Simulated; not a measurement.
# Habitual settings against a tight run: HfW₂ (P1, 6 atoms in the cell)

Self-consistent single point.

```xyz
6
Lattice="0.0000 3.7944 3.7944 3.7944 0.0000 3.7944 3.7944 3.7944 0.0000" Properties=species:S:1:pos:R:3 pbc="T T T"
Hf     3.7905     3.7534     3.7730
Hf     5.6399     5.8030     5.7279
W      0.9110     0.9643     0.9531
W      0.8688     2.8094     2.9325
W      2.9745     2.8971     0.9741
W      2.8902     0.8477     2.7143
```

Method of the run: PBEsol, PAW files made with PBE (plane waves).

Base settings: basis.ecutwfc = 420 eV; kpoints.mp_grid.grid = 5 5 5; hamiltonian.xc = pbesol; hamiltonian.pseudopotentials = {kind: paw} (the program's default PAW files); scf.occupations.method = cold; scf.occupations.width = 0.136 eV.

Tight run (finer mesh or higher cutoff; not a proven limit): basis.ecutwfc: 420 eV → 590 eV; kpoints.mp_grid.grid: 5 5 5 → 7 7 7; scf.convergence.dr2_threshold: default (1e-07 eV) → 1e-09 eV. It gave Fermi level (on the code's own zero) 19.73 eV; pressure -0.76 GPa; largest force (vector length) 3.871 eV/Å.

Quick runs, as changes from the base:
- A: the base itself
- B: basis.ecutwfc: 420 eV → 250 eV; kpoints.mp_grid.grid: 5 5 5 → 6 6 6; scf.occupations.method: cold → gaussian; scf.occupations.width: 0.136 eV → 0.2 eV
- C: basis.ecutwfc: 420 eV → 295 eV; kpoints.mp_grid.grid: 5 5 5 → 4 4 4
- D: basis.ecutwfc: 420 eV → 335 eV; kpoints.mp_grid.grid: 5 5 5 → 2 2 2; hamiltonian.xc: pbesol → lda; kpoints.mp_grid.shift: default → 0.5 0.5 0.5 [LDA (PW92)]

Energies are extrapolated to zero smearing width, which holds to low order in the width alone.

Dashes: time of C, D, under 30 s; energy of D, another energy zero.

† marks runs with another functional, U, potentials or spin treatment: their distance from the tight run is not a convergence error alone.

The count of work is k-points × plane waves × bands × iterations; it is no time. Core times come from one kind of shared machine and are given to one figure; runs under 30 s give none.

Pressures in the table are the program's without its Pulay estimate, at a fixed set of plane waves; the tight run's value above holds the estimate.

The starting cell comes from a database of computed structures (which also holds hypothetical and non-ambient phases and stackings), without a prior relaxation at this level. Its atoms were displaced at random from the sites of space group no. 227. Spin polarisation is off. In the base run, forces exceed 1 eV/Å.

```csv
run,energy less tight (meV/atom),pressure less tight (GPa),largest miss in a force vector (eV/Å),count of work / tight,core time / tight (rough)
A,3.8,-0.02,0.066,0.19,0.2
B,453.4,-28.43,0.070,0.12,0.1
C,42.2,-5.22,0.189,0.057,–
D†,–,-5.74,0.227,0.0075,–
```

Among the runs at the tight run's level, the energy misses run from 3.8 to 453.4 meV/atom.

Left out of this page: 2 runs of the series outside the window shown, repeating another row's setting, or not comparable.

Keys are those of the program.
